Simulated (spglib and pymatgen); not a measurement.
Space group P-3m1 (No. 164); a = 9.630 Å, b = 9.630 Å, c = 9.809 Å, α = 90.00°, β = 90.00°, γ = 120.00°

```
atom  site  symmetry       x       y       z
----  ----  --------  ------  ------  ------
Er      6i       .m.  0.5210  0.0420  0.1936
Er      1b      -3m.  0.0000  0.0000  0.5000
Co      6i       .m.  0.1676  0.3352  0.3029
Sn      6i       .m.  0.2346  0.1173  0.2245
Sn      6i       .m.  0.2196  0.4391  0.0479
Sn      6h       .2.  0.3469  0.3469  0.5000
Sn      2d       3m.  0.6667  0.3333  0.3828
Sn      2d       3m.  0.3333  0.6667  0.3207
Sn      1a      -3m.  0.0000  0.0000  0.0000
```

### Question
Do the factor-group analysis of the Γ-point phonons.

### Answer
Point group -3m, 36 atoms in the primitive cell, 108 modes. Γ = 11A1g + 6A2g + 17Eg + 5A1u + 14A2u + 19Eu. Acoustic: A2u + Eu. IR active: 13A2u + 18Eu. Raman active: 11A1g + 17Eg. Silent: 6A2g + 5A1u. (Labels as in phonopy's character tables, standard setting.)

### Question
State what symmetry allows for the dielectric, piezoelectric and elastic tensors.

### Answer
- Point group: -3m
- Centre of inversion: yes
- Chiral (Sohncke) group: no
- Spontaneous polarisation: forbidden
- Dielectric tensor: 2 independent; non-zero ε11, ε22, ε33
- Piezoelectric tensor: all zero
- Elastic tensor: 6 independent; non-zero C11, C12, C13, C14, C22, C23, C24, C33, C44, C55, C56, C66

(Cartesian frame: a along x, b in the xy plane; Voigt indices.)

The structure is the DFT-relaxed one (GGA, GGA+U or r2SCAN) of Materials Project entry mp-1213283. Worked out with spglib and pymatgen to 0.01 Å.
